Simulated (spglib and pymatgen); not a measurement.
## TbAlCu: one structure

This cell was written in a non-standard basis with a shifted origin.

```yaml
crystal:
  lattice:
    - [-1.20695, -4.93971, -6.28288]
    - [-4.24973, -12.02971, 1.06199]
    - [-2.43640, -0.19306, 3.17393]
  atoms:
    - { symbol: Al, position: [0.35600, 0.74139, 0.20417] }
    - { symbol: Al, position: [0.35600, 0.97384, 0.97172] }
    - { symbol: Al, position: [0.65865, 0.20629, 0.04192] }
    - { symbol: Cu, position: [0.12355, 0.97384, 0.23927] }
    - { symbol: Cu, position: [0.12355, 0.64051, 0.07260] }
    - { symbol: Cu, position: [0.12355, 0.30717, 0.40594] }
    - { symbol: Tb, position: [0.95337, 0.55893, 0.48400] }
    - { symbol: Tb, position: [0.70864, 0.97384, 0.82436] }
    - { symbol: Tb, position: [0.70864, 0.38875, 0.40945] }
```

Q: What is the symmetry of this crystal? Give space group, standard cell and sites.

A: Hexagonal, point group -6m2, Pearson symbol hP9; the primitive cell holds 9 atoms. Sites, in one of the equivalent choices of origin:

Space group P-62m (No. 189); a = b = 7.0203 Å, c = 4.0059 Å, α = β = 90.00°, γ = 120.00°

```json
[
 {"atom": "Tb", "site": "3g", "symmetry": "m2m", "x": "0.4149", "y": "0.4149", "z": "0.5000"},
 {"atom": "Al", "site": "3f", "symmetry": "m2m", "x": "0.0000", "y": "0.2325", "z": "0.0000"},
 {"atom": "Cu", "site": "2c", "symmetry": "-6..", "x": "0.3333", "y": "0.6667", "z": "0.0000"},
 {"atom": "Cu", "site": "1b", "symmetry": "-62m", "x": "0.0000", "y": "0.0000", "z": "0.5000"}
]
```

The structure is the DFT-relaxed one (GGA, GGA+U or r2SCAN) of Materials Project entry mp-1079357. (spglib and pymatgen; tolerance 0.01 Å.)
